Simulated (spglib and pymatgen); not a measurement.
## ZrNbFe₄ in F-43m

Space group F-43m (No. 216); a = 7.002 Å, b = 7.002 Å, c = 7.002 Å, α = 90.00°, β = 90.00°, γ = 90.00°

| atom | site | symmetry | x | y | z |
|---|---|---|---|---|---|
| Zr | 4d | -43m | 0.7500 | 0.7500 | 0.7500 |
| Nb | 4b | -43m | 0.5000 | 0.5000 | 0.5000 |
| Fe | 16e | .3m | 0.1251 | 0.1251 | 0.1251 |

The cell is strained by +2 % along [010]; perpendicular directions and fractional coordinates are kept.

### Question
Give the symmetry of the changed crystal and its independent sites.

### Answer
Tetragonal, point group -42m (order 8, from 24), Pearson symbol tI12. Sites in one of the equivalent settings:

Space group I-4m2 (No. 119); a = b = 4.951 Å, c = 7.142 Å, α = β = γ = 90.00°

| atom | site | symmetry | x | y | z |
|---|---|---|---|---|---|
| Zr | 2d | -4m2 | 0.5000 | 0.0000 | 0.2500 |
| Nb | 2b | -4m2 | 0.0000 | 0.0000 | 0.5000 |
| Fe | 8i | .m. | 0.0000 | 0.2501 | 0.1251 |

Coordinates from mp-1215224 of the Materials Project (computed, not measured). (spglib and pymatgen; tolerance 0.01 Å.)
